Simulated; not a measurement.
# Mg on Ag(100): change of the work function, part 2 of 5

How does Mg on the hollow site change the work function of Ag(100) as the layer fills?

Plane-wave DFT, PBE, built-in PAW (the session's first sound run).

So far, work function, upper face (eV): step 2 (the clean slab) 4.20.

## Step 3: Adsorbate added, k-mesh 4×4×1, coverage 0.111 ML

System of this step: Mg/Ag(100). The cell holds 37 atoms: 36 Ag and 1 Mg. Cell: a = 8.676 Å, b = 8.676 Å, c = 26.433 Å, α = 90.0°, β = 90.0°, γ = 90.0°. Vacuum lies along c.

The clean slab as it ended is repeated in the plane and the adsorbate is set on one face; the cell's size fixes the coverage, and the k-mesh shrinks with it to keep the sampling density about even. Adsorbate and upper layers relax, since the dipole depends on the height.

input.yaml

```yaml
crystal:
  lattice:
    - [8.6762002053, 0.0, 0.0]
    - [0.0, 8.6762002053, 0.0]
    - [0.0, 0.0, 26.4326307921]
  atoms:
    - { symbol: Ag, position: [0.1666666667, 0.1666666667, 0.3404882424] }
    - { symbol: Ag, position: [0.0, 0.0, 0.4178547374] }
    - { symbol: Ag, position: [0.1666666667, 0.1666666667, 0.4978392352] }
    - { symbol: Ag, position: [0.0, 0.0, 0.5763158359] }
    - { symbol: Ag, position: [0.1666666667, 0.5, 0.3404882424] }
    - { symbol: Ag, position: [0.0, 0.3333333333, 0.4178547374] }
    - { symbol: Ag, position: [0.1666666667, 0.5, 0.4978392352] }
    - { symbol: Ag, position: [0.0, 0.3333333333, 0.5763158359] }
    - { symbol: Ag, position: [0.1666666667, 0.8333333333, 0.3404882424] }
    - { symbol: Ag, position: [0.0, 0.6666666667, 0.4178547374] }
    - { symbol: Ag, position: [0.1666666667, 0.8333333333, 0.4978392352] }
    - { symbol: Ag, position: [0.0, 0.6666666667, 0.5763158359] }
    - { symbol: Ag, position: [0.5, 0.1666666667, 0.3404882424] }
    - { symbol: Ag, position: [0.3333333333, 0.0, 0.4178547374] }
    - { symbol: Ag, position: [0.5, 0.1666666667, 0.4978392352] }
    - { symbol: Ag, position: [0.3333333333, 0.0, 0.5763158359] }
    - { symbol: Ag, position: [0.5, 0.5, 0.3404882424] }
    - { symbol: Ag, position: [0.3333333333, 0.3333333333, 0.4178547374] }
    - { symbol: Ag, position: [0.5, 0.5, 0.4978392352] }
    - { symbol: Ag, position: [0.3333333333, 0.3333333333, 0.5763158359] }
    - { symbol: Ag, position: [0.5, 0.8333333333, 0.3404882424] }
    - { symbol: Ag, position: [0.3333333333, 0.6666666667, 0.4178547374] }
    - { symbol: Ag, position: [0.5, 0.8333333333, 0.4978392352] }
    - { symbol: Ag, position: [0.3333333333, 0.6666666667, 0.5763158359] }
    - { symbol: Ag, position: [0.8333333333, 0.1666666667, 0.3404882424] }
    - { symbol: Ag, position: [0.6666666667, 0.0, 0.4178547374] }
    - { symbol: Ag, position: [0.8333333333, 0.1666666667, 0.4978392352] }
    - { symbol: Ag, position: [0.6666666667, 0.0, 0.5763158359] }
    - { symbol: Ag, position: [0.8333333333, 0.5, 0.3404882424] }
    - { symbol: Ag, position: [0.6666666667, 0.3333333333, 0.4178547374] }
    - { symbol: Ag, position: [0.8333333333, 0.5, 0.4978392352] }
    - { symbol: Ag, position: [0.6666666667, 0.3333333333, 0.5763158359] }
    - { symbol: Ag, position: [0.8333333333, 0.8333333333, 0.3404882424] }
    - { symbol: Ag, position: [0.6666666667, 0.6666666667, 0.4178547374] }
    - { symbol: Ag, position: [0.8333333333, 0.8333333333, 0.4978392352] }
    - { symbol: Ag, position: [0.6666666667, 0.6666666667, 0.5763158359] }
    - { symbol: Mg, position: [0.1666666667, 0.1666666667, 0.6595117576] }
kpoints:
  mp_grid: { grid: [4, 4, 1] }
hamiltonian:
  xc: pbe
scf:
  occupations: { method: fermi_dirac, width: 0.1 }
  convergence: { dr2_threshold: 1.0e-08 }
efield:
  axis: 3
  dipole_correction: true
  ramp_position: 0.97
  ramp_width: 0.06
relax:
  f_tol: 0.02
  max_steps: 60
  constraints:
    - { sites: [0, 1, 4, 5, 8, 9, 12, 13, 16, 17, 20, 21, 24, 25, 28, 29, 32, 33] }
output:
  bader: true
  write_potential: true
  write_density: true
  volumetric_format: npy
```

Run with:

```console
dft run input.yaml --threads 4 --pin off --max-ram 12288MiB --backend cpu --events-out ev --progress --plain --runs-dir out
```

Numbers of over 12 decimals in the logs are rounded to 6 here.

Output:

```text
[...]
Crystal: 37 atoms, lattice volume = 1989.755 Å³
Basis set: ecut = 420 eV, 39041 PW (Γ), exchange–correlation on 120×120×360 points (8 copies of the dense FFT grid, shifted against one another)
Bands: 417, of which v1, the nominal top of the filled ones, is band 347 counted from 1 (346 counted from 0)
Symmetry: 8 space group operations
[...]
k-points: 6 of 16
[...]
SCF iter   1: F=—  HF=-275175.807469 eV  |F-HF|=—  |Δ(HF+E_count)|=         —  Δρ=9.56e-4  dr2=8.57e-2  ethr=1.77e-3  p=0.261 e·Å  D=2.37e-2 V/Å  ΔV_dip=-0.63 eV  dr2_dipole=1.64e-2  V_vac-E_F(+/−)=3.57/4.20 eV  ⟨swp⟩=6.8  Hψ=10025  notcnv=0  defer=168
[...]
SCF iter   9: F=-275175.841706 eV  HF=-275175.841706 eV  |F-HF|=9.31e-9  |Δ(HF+E_count)|=   2.70e-8  Δρ=3.61e-7  dr2=2.33e-9  ethr=1.44e-12  p=0.229 e·Å  D=2.08e-2 V/Å  ΔV_dip=-0.55 eV  dr2_dipole=7.06e-12  V_vac-E_F(+/−)=3.66/4.21 eV  ⟨swp⟩=9.0  Hψ=14397  notcnv=0
SCF 1 converged in 9 iterations: F = -275175.841706 eV  dr2 = 2.33e-9
[...]
relax step   1: F+E_penalty+E_count = -275175.84170639 eV  Δ(F+E_penalty+E_count) = +0.000e0 eV  max|allowed force component| = 6.680e-1 eV/Å  Δτ_max = 0.0000 Å  (9 SCF iters, accepted)
[...]
SCF iter   8: F=-275175.940422 eV  HF=-275175.940422 eV  |F-HF|=3.24e-8  |Δ(HF+E_count)|=   2.04e-8  Δρ=4.55e-7  dr2=3.48e-9  ethr=1.44e-12  p=0.224 e·Å  D=2.04e-2 V/Å  ΔV_dip=-0.54 eV  dr2_dipole=8.27e-12  V_vac-E_F(+/−)=3.68/4.22 eV  ⟨swp⟩=9.2  Hψ=14523  notcnv=0
SCF 2 converged in 8 iterations: F = -275175.940422 eV  dr2 = 3.48e-9
[...]
relax step   2: F+E_penalty+E_count = -275175.94042179 eV  Δ(F+E_penalty+E_count) = -9.872e-2 eV  max|allowed force component| = 4.501e-1 eV/Å  Δτ_max = 0.1372 Å  (8 SCF iters, accepted)
SCF iter   1: F=—  HF=-275175.984749 eV  |F-HF|=—  |Δ(HF+E_count)|=         —  Δρ=7.91e-4  dr2=1.95e-2  ethr=2.36e-5  p=0.224 e·Å  D=2.04e-2 V/Å  ΔV_dip=-0.54 eV  dr2_dipole=5.94e-4  V_vac-E_F(+/−)=3.69/4.23 eV  ⟨swp⟩=6.3  Hψ=9448  notcnv=0  defer=238
[...]
SCF iter   9: F=-275175.980441 eV  HF=-275175.980441 eV  |F-HF|=1.51e-8  |Δ(HF+E_count)|=   4.97e-8  Δρ=3.07e-7  dr2=1.51e-9  ethr=1.44e-12  p=0.210 e·Å  D=1.91e-2 V/Å  ΔV_dip=-0.51 eV  dr2_dipole=3.78e-12  V_vac-E_F(+/−)=3.73/4.24 eV  ⟨swp⟩=8.3  Hψ=14415  notcnv=0
SCF 3 converged in 9 iterations: F = -275175.980441 eV  dr2 = 1.51e-9
[...]
relax step   3: F+E_penalty+E_count = -275175.98044131 eV  Δ(F+E_penalty+E_count) = -4.002e-2 eV  max|allowed force component| = 1.204e-1 eV/Å  Δτ_max = 0.1963 Å  (9 SCF iters, accepted)
SCF iter   1: F=—  HF=-275175.986249 eV  |F-HF|=—  |Δ(HF+E_count)|=         —  Δρ=3.31e-4  dr2=2.02e-3  ethr=1.99e-6  p=0.210 e·Å  D=1.91e-2 V/Å  ΔV_dip=-0.51 eV  dr2_dipole=4.16e-5  V_vac-E_F(+/−)=3.73/4.23 eV  ⟨swp⟩=3.5  Hψ=6383  notcnv=0  defer=263
[...]
SCF iter   8: F=-275175.985095 eV  HF=-275175.985095 eV  |F-HF|=9.43e-9  |Δ(HF+E_count)|=   1.83e-8  Δρ=3.24e-7  dr2=2.18e-9  ethr=1.44e-12  p=0.209 e·Å  D=1.90e-2 V/Å  ΔV_dip=-0.50 eV  dr2_dipole=7.69e-11  V_vac-E_F(+/−)=3.73/4.24 eV  ⟨swp⟩=9.0  Hψ=14464  notcnv=0
SCF 4 converged in 8 iterations: F = -275175.985095 eV  dr2 = 2.18e-9
[...]
relax step   4: F+E_penalty+E_count = -275175.98509518 eV  Δ(F+E_penalty+E_count) = -4.654e-3 eV  max|allowed force component| = 1.624e-2 eV/Å  Δτ_max = 0.0235 Å  (8 SCF iters, accepted)
NSCF: frozen V_eff on 6 k-points
the search or the solves at the SCF's close seem to have found levels that the self-consistency loop had missed (the run counts 6). By its estimate they hold under 1e-12 electrons; where the run keeps them, the occupations were computed again with them
WARN: The output density's exchange-correlation potential varies sharply where the density is thin. Do not read a vacuum level from v_tot or v_xc, or from such a field of the output density. On a cell that repeats whose density bears no net charge and no dipole along the vacuum's axis use v_es (v_loc + v_h of the components); under efield.dipole_correction with no amplitude use v_es + v_field, which holds any externa [...]
SCF converged after 8 iterations
Free energy (F): -275175.985095 eV
[...]
Internal energy: -275175.612743 eV  (E = F + TS)
E sigma→0 (E₀):  -275175.798919 eV
Entropy (-TS):   -0.372352 eV (-10.064 meV/atom)
Fermi energy:    2.734762 eV
Dipole field:    D = 0.019026 V/Å  (p = 0.209216 e·Å, saw-weighted, corrected)
Work function:   Φ+ = 3.7325 eV   Φ− = 4.2354 eV
[...]
--- Forces (eV/Å), atoms counted from 1 ---
  atom   1  Ag    -0.00000000     0.00000000    -0.09863152
  atom   2  Ag    -0.01281724    -0.01281724     0.07445142
  atom   3  Ag     0.00000000    -0.00000000     0.00415510
  atom   4  Ag     0.01624333     0.01624333    -0.00581456
  atom   5  Ag    -0.00000000    -0.02234722    -0.09736638
  atom   6  Ag    -0.01281724     0.01281724     0.07445142
  atom   7  Ag     0.00000000    -0.00894061     0.00613872
  atom   8  Ag     0.01624333    -0.01624333    -0.00581456
  atom   9  Ag    -0.00000000     0.02234722    -0.09736638
  atom  10  Ag     0.01221741     0.00000000     0.10480901
  atom  11  Ag     0.00000000     0.00894061     0.00613872
  atom  12  Ag     0.00307981     0.00000000     0.00401924
  atom  13  Ag    -0.02234722     0.00000000    -0.09736638
  atom  14  Ag     0.01281724    -0.01281724     0.07445142
  atom  15  Ag    -0.00894061     0.00000000     0.00613872
  atom  16  Ag    -0.01624333     0.01624333    -0.00581456
  atom  17  Ag    -0.01761954    -0.01761954    -0.08870090
  atom  18  Ag     0.01281724     0.01281724     0.07445142
  atom  19  Ag    -0.00482008    -0.00482008     0.00086445
  atom  20  Ag    -0.01624333    -0.01624333    -0.00581456
  atom  21  Ag    -0.01761954     0.01761954    -0.08870090
  atom  22  Ag    -0.01221741     0.00000000     0.10480901
  atom  23  Ag    -0.00482008     0.00482008     0.00086445
  atom  24  Ag    -0.00307981     0.00000000     0.00401924
  atom  25  Ag     0.02234722     0.00000000    -0.09736638
  atom  26  Ag     0.00000000     0.01221741     0.10480901
  atom  27  Ag     0.00894061     0.00000000     0.00613872
  atom  28  Ag    -0.00000000     0.00307981     0.00401924
  atom  29  Ag     0.01761954    -0.01761954    -0.08870090
  atom  30  Ag     0.00000000    -0.01221741     0.10480901
  atom  31  Ag     0.00482008    -0.00482008     0.00086445
  atom  32  Ag    -0.00000000    -0.00307981     0.00401924
  atom  33  Ag     0.01761954     0.01761954    -0.08870090
  atom  34  Ag     0.00000000    -0.00000000     0.08903744
  atom  35  Ag     0.00482008     0.00482008     0.00086445
  atom  36  Ag     0.00000000     0.00000000     0.00657419
  atom  37  Mg     0.00000000     0.00000000     0.00523978
  max |Σ_I F_I| component: 2.10e-5 eV/Å
--- Band table (eV; the first three rows and the last of 6) ---
  k-point 0: bands = [... 343 lower, 1.5370, 2.1214, 2.1214, 2.3031, 2.3643, 2.7060, 2.7060, 2.7550, ... 66 higher]
  k-point 1: bands = [... 343 lower, 1.7824, 1.9632, 2.3462, 2.5507, 2.5601, 2.5626, 3.0431, 3.2100, ... 66 higher]
  k-point 2: bands = [... 343 lower, 2.3211, 2.3299, 2.7619, 2.8301, 2.8630, 2.8936, 3.0230, 3.0660, ... 66 higher]
  k-point 5: bands = [... 343 lower, 2.9229, 2.9229, 2.9235, 2.9249, 2.9257, 2.9440, 3.4835, 3.4835, ... 66 higher]
--- Relaxed structure (4 steps of the walk, 4 accepted, 0 SCFs on fresh bases) ---
  F+E_penalty+E_count = -275175.98509518 eV   max|allowed force component| = 1.624e-2 eV/Å
  atoms:
    - { symbol: Ag, position: [0.166667, 0.166667, 0.340488] }
    - { symbol: Ag, position: [1.6666659794015235e-11, 1.6666659794015235e-11, 0.417855] }
    - { symbol: Ag, position: [0.166667, 0.166667, 0.496908] }
    - { symbol: Ag, position: [-0.00286541, -0.00286541, 0.577839] }
    - { symbol: Ag, position: [0.166667, 0.500000, 0.340488] }
    - { symbol: Ag, position: [1.6666659794015235e-11, 0.333333, 0.417855] }
    - { symbol: Ag, position: [0.166667, 0.499016, 0.497885] }
    - { symbol: Ag, position: [-0.00286541, 0.336199, 0.577839] }
    - { symbol: Ag, position: [0.166667, 0.833333, 0.340488] }
    - { symbol: Ag, position: [1.6666659794015235e-11, 0.666667, 0.417855] }
    - { symbol: Ag, position: [0.166667, 0.834317, 0.497885] }
    - { symbol: Ag, position: [0.000137114, 0.666667, 0.576544] }
    - { symbol: Ag, position: [0.500000, 0.166667, 0.340488] }
    - { symbol: Ag, position: [0.333333, 1.6666659794015235e-11, 0.417855] }
    - { symbol: Ag, position: [0.499016, 0.166667, 0.497885] }
    - { symbol: Ag, position: [0.336199, -0.00286541, 0.577839] }
    - { symbol: Ag, position: [0.500000, 0.500000, 0.340488] }
    - { symbol: Ag, position: [0.333333, 0.333333, 0.417855] }
    - { symbol: Ag, position: [0.499721, 0.499721, 0.497837] }
    - { symbol: Ag, position: [0.336199, 0.336199, 0.577839] }
    - { symbol: Ag, position: [0.500000, 0.833333, 0.340488] }
    - { symbol: Ag, position: [0.333333, 0.666667, 0.417855] }
    - { symbol: Ag, position: [0.499721, 0.833612, 0.497837] }
    - { symbol: Ag, position: [0.333196, 0.666667, 0.576544] }
    - { symbol: Ag, position: [0.833333, 0.166667, 0.340488] }
    - { symbol: Ag, position: [0.666667, 1.6666659794015235e-11, 0.417855] }
    - { symbol: Ag, position: [0.834317, 0.166667, 0.497885] }
    - { symbol: Ag, position: [0.666667, 0.000137114, 0.576544] }
    - { symbol: Ag, position: [0.833333, 0.500000, 0.340488] }
    - { symbol: Ag, position: [0.666667, 0.333333, 0.417855] }
    - { symbol: Ag, position: [0.833612, 0.499721, 0.497837] }
    - { symbol: Ag, position: [0.666667, 0.333196, 0.576544] }
    - { symbol: Ag, position: [0.833333, 0.833333, 0.340488] }
    - { symbol: Ag, position: [0.666667, 0.666667, 0.417855] }
    - { symbol: Ag, position: [0.833612, 0.833612, 0.497837] }
    - { symbol: Ag, position: [0.666667, 0.666667, 0.576169] }
    - { symbol: Mg, position: [0.166667, 0.166667, 0.646954] }
--- Bader charges: 37 sites ---
  site symbol  charge [e]  shift [e]
     0     Ag     -0.0242     0.0000
     1     Ag      0.0173     0.0000
     2     Ag      0.0112     0.0000
     3     Ag     -0.2432     0.0001
     4     Ag     -0.0217     0.0000
     5     Ag      0.0173     0.0000
     6     Ag      0.0128     0.0000
     7     Ag     -0.2432     0.0001
     8     Ag     -0.0217     0.0000
     9     Ag      0.0215     0.0000
    10     Ag      0.0128     0.0000
    11     Ag     -0.0234     0.0000
    12     Ag     -0.0217     0.0000
    13     Ag      0.0173     0.0000
    14     Ag      0.0128     0.0000
    15     Ag     -0.2432     0.0001
    16     Ag     -0.0158     0.0000
    17     Ag      0.0173     0.0000
    18     Ag      0.0124     0.0000
    19     Ag     -0.2432     0.0001
    20     Ag     -0.0158     0.0000
    21     Ag      0.0215     0.0000
    22     Ag      0.0124     0.0000
    23     Ag     -0.0234     0.0000
    24     Ag     -0.0217     0.0000
    25     Ag      0.0215     0.0000
    26     Ag      0.0128     0.0000
    27     Ag     -0.0234     0.0000
    28     Ag     -0.0158     0.0000
    29     Ag      0.0215     0.0000
    30     Ag      0.0124     0.0000
    31     Ag     -0.0234     0.0000
    32     Ag     -0.0158     0.0000
    33     Ag      0.0223     0.0000
    34     Ag      0.0124     0.0000
    35     Ag     -0.0205     0.0000
    36     Mg      0.9716     0.0003
  estimated error of the sums over rays = 2.8e-4 e
```

Wall time 14 min (4 threads of Intel Xeon Platinum 8175M at 2.50GHz (Skylake/Cascade Lake), shared host); peak memory 8.6 GiB; 54 min of CPU time.

Relaxation path:

| step | energy less that of the first step (eV) | largest force component (eV/Å) |
| --- | --- | --- |
| 1 | 0.0000 | 0.6680 |
| 2 | -0.0987 | 0.4501 |
| 3 | -0.1387 | 0.1204 |
| 4 | -0.1434 | 0.0162 |

Forces are held to the 8 operations that the run works with; a distortion that breaks them can't arise in this run.

The atoms that moved most (Å):

| atom | dx | dy | dz | length |
| --- | --- | --- | --- | --- |
| Mg37 | 0.000 | 0.000 | -0.332 | 0.332 |
| Ag4 | -0.025 | -0.025 | 0.040 | 0.053 |
| Ag16 | 0.025 | -0.025 | 0.040 | 0.053 |
| Ag8 | -0.025 | 0.025 | 0.040 | 0.053 |
| Ag20 | 0.025 | 0.025 | 0.040 | 0.053 |
| Ag3 | 0.000 | 0.000 | -0.025 | 0.025 |
| Ag7 | 0.000 | -0.009 | 0.001 | 0.009 |
| Ag15 | -0.009 | 0.000 | 0.001 | 0.009 |

Final coordinates:

```xyz
37
Lattice="8.6762 0.0000 0.0000 0.0000 8.6762 0.0000 0.0000 0.0000 26.4326" Properties=species:S:1:pos:R:3
Ag    1.4460    1.4460    9.0000
Ag    0.0000    0.0000   11.0450
Ag    1.4460    1.4460   13.1346
Ag   -0.0249   -0.0249   15.2738
Ag    1.4460    4.3381    9.0000
Ag    0.0000    2.8921   11.0450
Ag    1.4460    4.3296   13.1604
Ag   -0.0249    2.9169   15.2738
Ag    1.4460    7.2302    9.0000
Ag    0.0000    5.7841   11.0450
Ag    1.4460    7.2387   13.1604
Ag    0.0012    5.7841   15.2396
Ag    4.3381    1.4460    9.0000
Ag    2.8921    0.0000   11.0450
Ag    4.3296    1.4460   13.1604
Ag    2.9169   -0.0249   15.2738
Ag    4.3381    4.3381    9.0000
Ag    2.8921    2.8921   11.0450
Ag    4.3357    4.3357   13.1591
Ag    2.9169    2.9169   15.2738
Ag    4.3381    7.2302    9.0000
Ag    2.8921    5.7841   11.0450
Ag    4.3357    7.2326   13.1591
Ag    2.8909    5.7841   15.2396
Ag    7.2302    1.4460    9.0000
Ag    5.7841    0.0000   11.0450
Ag    7.2387    1.4460   13.1604
Ag    5.7841    0.0012   15.2396
Ag    7.2302    4.3381    9.0000
Ag    5.7841    2.8921   11.0450
Ag    7.2326    4.3357   13.1591
Ag    5.7841    2.8909   15.2396
Ag    7.2302    7.2302    9.0000
Ag    5.7841    5.7841   11.0450
Ag    7.2326    7.2326   13.1591
Ag    5.7841    5.7841   15.2297
Mg    1.4460    1.4460   17.1007
```

Numbers from this step:

* energy at zero smearing: -275175.7989 eV
* work function, upper face: 3.732 eV
* work function, lower face: 4.235 eV
* dipole along the normal: 0.2092 e·Å
* step between the vacuum levels: -0.5029 eV

Running mean over 2.045 Å of the planar mean; the ramp of the sawtooth is left out. Electron's electrostatic potential energy less the Fermi level against z:

| z (Å) | electron's electrostatic potential energy less the Fermi level (eV) |
| --- | --- |
| 3.5 | 4.24 |
| 4.0 | 4.24 |
| 4.5 | 4.23 |
| 5.0 | 4.23 |
| 5.5 | 4.22 |
| 6.0 | 4.19 |
| 6.5 | 4.07 |
| 7.0 | 3.62 |
| 7.5 | 1.96 |
| 8.0 | -1.25 |
| 8.5 | -4.30 |
| 9.0 | -5.66 |
| 9.5 | -5.92 |
| 10.0 | -5.98 |
| 10.5 | -6.00 |
| 11.0 | -5.97 |
| 11.5 | -5.75 |
| 12.0 | -5.55 |
| 12.5 | -5.63 |
| 13.0 | -5.86 |
| 13.5 | -5.82 |
| 14.0 | -5.66 |
| 14.5 | -5.66 |
| 15.0 | -5.76 |
| 15.5 | -5.35 |
| 16.0 | -3.43 |
| 16.5 | -0.484 |
| 17.0 | 1.83 |
| 17.5 | 2.66 |
| 18.0 | 3.06 |
| 18.5 | 3.45 |
| 19.0 | 3.63 |
| 19.5 | 3.69 |
| 20.0 | 3.72 |
| 20.5 | 3.73 |
| 21.0 | 3.73 |
| 21.5 | 3.73 |
| 22.0 | 3.73 |
| 22.5 | 3.73 |
| 23.0 | 3.73 |

The relaxation took 4 steps and lowered the energy by 0.14 eV; the largest force on the free atoms ends at 0.016 eV/Å.

The covered face has 3.73 eV, -0.47 eV against the clean one; the bare back face has moved by +0.04 eV, a measure of how thin the slab is.

(Part 2 of 5 ends here.)

[Logs are printed without paths, hosts, clocks, repeated set-up lines and the standing remarks that a program may print on its own settings, such as how far it seeks lower states.]

[Hosts, paths, dates, database ids (printed as entryN), source tags and the programs' standing remarks are cut or masked in the printed files.]

[Maps of the electrostatic potential energy from the program leave out the sawtooth potential of an applied field or a dipole correction, so their vacuum need not be flat; planar profiles and work functions include it.]
